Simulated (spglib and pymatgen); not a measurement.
Simulated powder pattern, Cu Kα1, λ = 1.54056 Å (kinematic, ideal powder, no thermal factors, no anomalous dispersion; the 14 strongest lines at most, above 1 %, up to 2θ = 90°):

| 2θ (°) | I/Imax (%) |
|---|---|
| 32.44 | 27 |
| 35.85 | 100 |
| 36.91 | 51 |
| 36.97 | 64 |
| 38.98 | 38 |
| 40.00 | 80 |
| 42.93 | 43 |
| 44.72 | 21 |
| 57.08 | 19 |
| 63.06 | 19 |
| 63.68 | 20 |
| 65.14 | 18 |
| 65.89 | 18 |
| 74.66 | 21 |

### Question
Which structure gives this pattern?
A. Ta3As, P4₂/n, origin choice 1 (No. 86), a = b = 10.3244 Å, c = 5.1530 Å, α = β = γ = 90.00°
B. Ta3As, C2/c (No. 15), a = 14.7560 Å, b = 5.1061 Å, c = 14.5827 Å, α = γ = 90.00°, β = 90.35°
C. TaS2, Cmcm (No. 63), a = 3.3394 Å, b = 5.7842 Å, c = 23.4846 Å, α = β = γ = 90.00°
D. Ta2O5, P2/m (No. 10), a = 3.8414 Å, b = 3.8627 Å, c = 6.7776 Å, α = γ = 90.00°, β = 105.57°

### Answer
A, Ta3As, P4₂/n, origin choice 1 (No. 86), a = b = 10.3244 Å, c = 5.1530 Å, α = β = γ = 90.00°

Other candidates: Ta2O5, DFT-relaxed, Materials Project mp-1238961; TaS2, DFT-relaxed, Materials Project mp-1217915; Ta3As, DFT-relaxed, Materials Project mp-30523.

The structure is the DFT-relaxed one (GGA, GGA+U or r2SCAN) of Materials Project entry mp-1198134. Worked out with spglib and pymatgen to 0.01 Å.
